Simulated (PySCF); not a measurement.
Gas-phase reaction: 4 H₂SiNH → 2 N + c-Si₃H₆ + SiH₂(NH₂)₂

Computed with PySCF (xtb for GFN2) and rigid-rotor harmonic-oscillator thermochemistry at 1 bar. † marks an energy on the PBE0/def2-TZVP geometry and frequencies; other levels use their own. CCSD(T) freezes the core. Open shells (unrestricted): N (multiplicity 4); the rest are closed-shell singlets. GFN2 has no spin-polarisation term. B3LYP is the form with VWN-RPA correlation. No R ln 2 is added for the mirror-image form of SiH₂(NH₂)₂. H₂SiNH, c-Si₃H₆, SiH₂(NH₂)₂: computed as isolated molecules; such fragments, hydroxides, amides, oligomers or adducts are transient or little studied in the gas. CCSD(T) isn't extrapolated to the basis-set limit; its ΔH°(298 K) is 264.3 kJ in def2-SVP and 336.9 kJ in def2-TZVPP. The harmonic model lacks anharmonicity and excited electronic states, which grow with temperature; levels with a mode under 35 cm⁻¹ are left out. Internal rotation in SiH₂(NH₂)₂ is treated as a harmonic vibration of one conformer, which makes the entropy rough. Warning, large T1 diagnostic: H₂SiNH (CCSD(T)/def2-SVP†).

```
level                ΔE electronic, kJ  ΔH°(298 K), kJ  ΔS°(298 K), J/K  ΔG°(1800 K), kJ
-------------------  -----------------  --------------  ---------------  ---------------
B3LYP/def2-TZVP†                   430             435              -79              527
BLYP/def2-TZVP†                    531             536              -79              628
CCSD(T)/def2-SVP†                  259             264              -79              356
CCSD(T)/def2-TZVPP†                332             337              -79              428
GFN2-xTB                          1741            1740              -77             1824
HF/def2-TZVP†                     -180            -175              -79              -84
PBE0/def2-SVP†                     289             294              -79              385
ωB97X-V/def2-TZVP†                 343             348              -79              439
```
ΔH° is lowest at HF/def2-TZVP† and highest at GFN2-xTB. No reference value is set beside these.
